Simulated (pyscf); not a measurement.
6 gas-phase steps of one pattern: four-centre exchange on the singlet surface, C–H + Cl–Ge or C–H + Cl–Si or C–H + Cl–Sn or C–H + F–Sn broken and C–Ge + Cl–H or C–Si + Cl–H or C–Sn + Cl–H or C–Sn + F–H formed. PySCF, gas phase, ωB97X-D3(BJ)/def2-SVP geometries. Electronic energies in kJ/mol, from the separated reactants; ΔE‡ and ΔE at ωB97M-D3(BJ)/def2-TZVP. Rows were drawn at random from the steps of this pattern with a verified saddle, stable references and no exit in the data more than 5 kcal/mol lower.

```csv
row,step,ΔE,ΔE‡
1,CH₄ + F–Sn(Cl)(Cl)–Cl -> H₃C–Sn(Cl)(Cl)–Cl + HF,+46.7,?
2,CH₄ + Cl–Sn(Cl)(Cl)–Cl → H₃C–Sn(Cl)(Cl)–Cl + HCl,+77.6,232.1
3,CH₄ + Cl–Si(Cl)(Cl)–Cl -> H₃C–Si(Cl)(Cl)–Cl + HCl,+78.3,295.6
4,Cl–GeH₃ + H₃C–GeH₃ → H₃Ge–CH₂–GeH₃ + HCl,+88.1,259.6
5,CH₄ + Cl–SiH(Cl)–Cl → H₃C–SiH(Cl)–Cl + HCl,+89.1,273.6
6,CH₄ + H₃C–SiH₂–Cl → H₃C–SiH₂–CH₃ + HCl,+109.2,263.6
```

Q: Fit ΔE‡ = a + b·ΔE to the other rows and predict row 1.

A: Over the 5 complete rows the means are +88.5 (ΔE) and 264.9 (ΔE‡); least squares gives b = 0.04 and a = 261.4 kJ/mol, with residuals of 20.6 kJ/mol (root mean square; largest 32.4, row 2). For row 1: 261.4 + 0.04 × (+46.7) = 263.3 kJ/mol, an extrapolation. The computed barrier is 178.1 kJ/mol, 85.2 under the line. The scatter is large against the spread of the barriers, so the line says little here. Each barrier is that of the saddle found. Elements up to Kr have no core potential and no relativistic terms here. Elements past Kr carry the def2 core potentials, without spin-orbit coupling.
